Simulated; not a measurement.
Mo, cell Mo48, brought to this temperature after a much hotter stage [in the run: it was liquid; mean temperature 3608 K (target 3620 K)]; MD at a mean temperature of 3608 K and a mean pressure of -0.4 GPa, 3.3 ps sampled (in preparation the cell's shape was held), k-points: one point, (1/4, 1/4, 1/4), no spin polarisation or spin-orbit coupling.

Prepared by CHGNet MD, then a few hundred DFT steps. The cell wasn't fully relaxed to the target pressure: the run's mean is -0.4 GPa. On the run's last frame a denser k-mesh moved the forces by 0.051 eV/Å rms, the static pressure by -0.02 GPa and the free energy by 0 meV/atom, which is about how far such values are converged. Warnings of the run: stress scf threshold loose, symmetry auto disabled.

Task: Estimate the first peak of g(r); density; volume per atom; Mo-Mo-Mo angle that PBE returns for this input.

Result: 
| Property | Value |
|---|---|
| first peak of g(r) | 2.73 Å, height 2.0 |
| density | 8.48 g/cm³ |
| volume per atom | 18.8 Å³ |
| Mo-Mo-Mo angle | mean 96°, spread 35°, most frequent near 56° |
